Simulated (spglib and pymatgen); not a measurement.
# Tb$_{7}$RhBr$_{12}$: one structure

Consider the following.

```cif
data_Br12RhTb7
_chemical_formula_sum 'Tb7 Rh1 Br12'
_space_group_name_H-M_alt 'P 1'
_space_group_IT_number 1
_cell_length_a 9.19129
_cell_length_b 9.19129
_cell_length_c 9.19129
_cell_angle_alpha 106.742
_cell_angle_beta 106.742
_cell_angle_gamma 106.742
loop_
_space_group_symop_operation_xyz
  'x, y, z'
loop_
_atom_site_label
_atom_site_type_symbol
_atom_site_fract_x
_atom_site_fract_y
_atom_site_fract_z
_atom_site_occupancy
Tb1 Tb 0.10068 0.02152 0.31007 1
Tb2 Tb 0.89932 0.97848 0.68993 1
Tb3 Tb 0.31007 0.10068 0.02152 1
Tb4 Tb 0.68993 0.89932 0.97848 1
Tb5 Tb 0.02152 0.31007 0.10068 1
Tb6 Tb 0.97848 0.68993 0.89932 1
Tb7 Tb 0.50000 0.50000 0.50000 1
Rh1 Rh 0.00000 0.00000 0.00000 1
Br1 Br 0.22389 0.07222 0.67589 1
Br2 Br 0.77611 0.92778 0.32411 1
Br3 Br 0.67589 0.22389 0.07222 1
Br4 Br 0.32411 0.77611 0.92778 1
Br5 Br 0.07222 0.67589 0.22389 1
Br6 Br 0.92778 0.32411 0.77611 1
Br7 Br 0.16704 0.38666 0.46498 1
Br8 Br 0.83296 0.61334 0.53502 1
Br9 Br 0.46498 0.16704 0.38666 1
Br10 Br 0.53502 0.83296 0.61334 1
Br11 Br 0.38666 0.46498 0.16704 1
Br12 Br 0.61334 0.53502 0.83296 1
```

Question: Determine the space group and list the independent atoms.

Answer: Trigonal, point group -3, Pearson symbol hR20; the primitive cell holds 20 atoms. Sites, in one of the equivalent choices of origin:

Space group R-3, hexagonal axes (No. 148); a = b = 14.752 Å, c = 10.365 Å, α = β = 90.00°, γ = 120.00°

| atom | site | symmetry | x | y | z |
|---|---|---|---|---|---|
| Tb | 18f | 1 | 0.1660 | 0.1226 | 0.1441 |
| Tb | 3b | -3. | 0.0000 | 0.0000 | 0.5000 |
| Rh | 3a | -3. | 0.0000 | 0.0000 | 0.0000 |
| Br | 18f | 1 | 0.3148 | 0.0816 | 0.0093 |
| Br | 18f | 1 | 0.0471 | 0.1725 | 0.3396 |

Coordinates from mp-1189645 of the Materials Project (computed, not measured). (spglib and pymatgen; tolerance 0.01 Å.)
